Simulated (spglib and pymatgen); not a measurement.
## Pr2Ni5B4 structure problem

Pr$_{2}$Ni$_{5}$B$_{4}$: monoclinic, a = 9.7619 Å, b = 5.0958 Å, c = 6.7732 Å, α = 90.00°, β = 125.60°, γ = 90.00°.

### Question
Give the spacings of the planes (2 1 -1) and (0 -1 1) and the angle between them.

### Answer
d(2 1 -1) = 3.499 Å, d(0 -1 1) = 3.740 Å, angle between normals 125.9°; both lie in the zone [0 -1 -1].

### Question
Give the spacings of the planes (2 1 -2) and (-2 0 3) and the angle between them.

### Answer
d(2 1 -2) = 2.802 Å, d(-2 0 3) = 2.234 Å, angle between normals 143.3°; both lie in the zone [3 -2 2].

### Question
Give the spacings of the planes (1 2 -2) and (-1 0 2) and the angle between them.

### Answer
d(1 2 -2) = 2.006 Å, d(-1 0 2) = 3.253 Å, angle between normals 128.1°; both lie in the zone [201].

Structure: Materials Project mp-1102902, relaxed with DFT. Worked out with spglib and pymatgen to 0.01 Å.
